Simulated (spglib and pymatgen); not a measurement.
**Sr₃Bi(ClO)₃ in Pnma**

Space group Pnma (No. 62); a = 6.7614 Å, b = 11.5780 Å, c = 11.9425 Å, α = 90.00°, β = 90.00°, γ = 90.00°

```csv
atom,site,symmetry,x,y,z
Sr,8d,1,0.3333,0.0706,0.1101
Sr,4c,.m.,0.3444,0.2500,0.4674
Bi,4c,.m.,0.0995,0.7500,0.3734
Cl,8d,1,0.0935,0.0054,0.8542
Cl,4c,.m.,0.0857,0.2500,0.2723
O,8d,1,0.0787,0.1228,0.5483
O,4c,.m.,0.2043,0.2500,0.0103
```

List all atoms of the conventional cell.

40 atoms, in fractional coordinates:

```
atom       x       y       z
----  ------  ------  ------
Sr    0.1667  0.5706  0.6101
Sr    0.1667  0.9294  0.6101
Sr    0.3333  0.0706  0.1101
Sr    0.3333  0.4294  0.1101
Sr    0.6667  0.5706  0.8899
Sr    0.6667  0.9294  0.8899
Sr    0.8333  0.0706  0.3899
Sr    0.8333  0.4294  0.3899
Sr    0.1556  0.7500  0.9674
Sr    0.3444  0.2500  0.4674
Sr    0.6556  0.7500  0.5326
Sr    0.8444  0.2500  0.0326
Bi    0.0995  0.7500  0.3734
Bi    0.4005  0.2500  0.8734
Bi    0.5995  0.7500  0.1266
Bi    0.9005  0.2500  0.6266
Cl    0.0935  0.0054  0.8542
Cl    0.0935  0.4946  0.8542
Cl    0.4065  0.5054  0.3542
Cl    0.4065  0.9946  0.3542
Cl    0.5935  0.0054  0.6458
Cl    0.5935  0.4946  0.6458
Cl    0.9065  0.5054  0.1458
Cl    0.9065  0.9946  0.1458
Cl    0.0857  0.2500  0.2723
Cl    0.4143  0.7500  0.7723
Cl    0.5857  0.2500  0.2277
Cl    0.9143  0.7500  0.7277
O     0.0787  0.1228  0.5483
O     0.0787  0.3772  0.5483
O     0.4213  0.6228  0.0483
O     0.4213  0.8772  0.0483
O     0.5787  0.1228  0.9517
O     0.5787  0.3772  0.9517
O     0.9213  0.6228  0.4517
O     0.9213  0.8772  0.4517
O     0.2043  0.2500  0.0103
O     0.2957  0.7500  0.5103
O     0.7043  0.2500  0.4897
O     0.7957  0.7500  0.9897
```

Coordinates from mp-558642 of the Materials Project (computed, not measured). Worked out with spglib and pymatgen to 0.01 Å.
